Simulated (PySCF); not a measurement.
Gas-phase reaction: 3 SiCl₂F₂ → SiCl₄ + 2 SiF₃ + Cl₂

Method: PySCF energies plus ideal-gas RRHO corrections (1 bar). † marks an energy on the PBE0/def2-TZVP geometry and frequencies. MP2 and CCSD(T) freeze the core. Open shells (unrestricted): SiF₃ (multiplicity 2); the rest are closed-shell singlets. B3LYP is the form with VWN-RPA correlation. MP2 isn't extrapolated to the basis-set limit. CCSD(T) isn't extrapolated to the basis-set limit.

```csv
level,"ΔH°(298 K), kJ"
B3LYP/def2-TZVP†,698
BLYP/def2-TZVP†,663
CCSD(T)/def2-SVP†,744
M06-2X/def2-TZVP†,726
MP2/def2-SVP†,757
MP2/def2-TZVPP†,___
PBE/def2-TZVP†,680
PBE0/def2-SVP†,___
ωB97M-V/def2-TZVP†,___
ωB97X-V/def2-TZVP†,___
```

Task: What belongs in the gaps?

Result: 
- MP2/def2-TZVPP†, ΔH°(298 K), kJ: 751
- PBE0/def2-SVP†, ΔH°(298 K), kJ: 735
- ωB97M-V/def2-TZVP†, ΔH°(298 K), kJ: 757
- ωB97X-V/def2-TZVP†, ΔH°(298 K), kJ: 750
